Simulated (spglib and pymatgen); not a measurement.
Space group P4/nmm, origin choice 1 (No. 129); a = 6.1494 Å, b = 6.1494 Å, c = 4.4137 Å, α = 90.00°, β = 90.00°, γ = 90.00°

```json
[
 {"atom": "H", "site": "8i", "symmetry": ".m.", "x": "0.0000", "y": "0.1376", "z": "0.1347"},
 {"atom": "I", "site": "2c", "symmetry": "4mm", "x": "0.0000", "y": "0.5000", "z": "0.4515"},
 {"atom": "N", "site": "2a", "symmetry": "-4m2", "x": "0.0000", "y": "0.0000", "z": "0.0000"}
]
```

Decompose the zone-centre vibrations into irreducible representations and say which are IR or Raman active.

Point group 4/mmm, 12 atoms in the primitive cell, 36 modes. Γ = 3A1g + A2g + 3B1g + B2g + 5Eg + A1u + 4A2u + B1u + 2B2u + 5Eu. Acoustic: A2u + Eu. IR active: 3A2u + 4Eu. Raman active: 3A1g + 3B1g + B2g + 5Eg. Silent: A2g + A1u + B1u + 2B2u. (Labels as in phonopy's character tables, standard setting.)

Structure: Materials Project mp-643062, relaxed with DFT. (spglib and pymatgen; tolerance 0.01 Å.)
